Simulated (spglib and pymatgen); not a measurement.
LaAsO4: one structure

A powder of LaAsO$_{4}$ is tetragonal.

Simulated powder pattern, Fe Kα, λ = 1.93735 Å (kinematic, ideal powder, no thermal factors, no anomalous dispersion; the 18 strongest lines at most, above 1 %, up to 2θ = 90°):

```tsv
2θ (°)	I/Imax (%)
22.73	8.2
30.37	100
38.27	1.6
40.73	71
43.49	22
46.43	2.8
49.62	6.5
54.88	4.0
59.30	5.1
61.09	55
63.19	14
64.02	1.4
71.71	13
72.19	2.9
77.94	16
80.29	12
84.32	2.1
88.20	12
```

Task: What lattice and cell parameters give these lines?

Result: Centring I, a = b = 7.396 Å, c = 6.577 Å, α = β = γ = 90.00°. Lines: 22.73° (101), 30.37° (200), 38.27° (211), 40.73° (112), 43.49° (220), 46.43° (202), 49.62° (301), 54.88° (103), 59.30° (321), 61.09° (312), 63.19° (400), 64.02° (213), 71.71° (420), 72.19° (004), 77.94° (332), 80.29° (204), 84.32° (431)+(501), 88.20° (224). The structure behind the pattern has space group I4₁/amd, origin choice 1 (No. 141); the lines alone need not fix it.

Structure: Materials Project mp-772261, relaxed with DFT. Analysis: spglib and pymatgen, 0.01 Å.
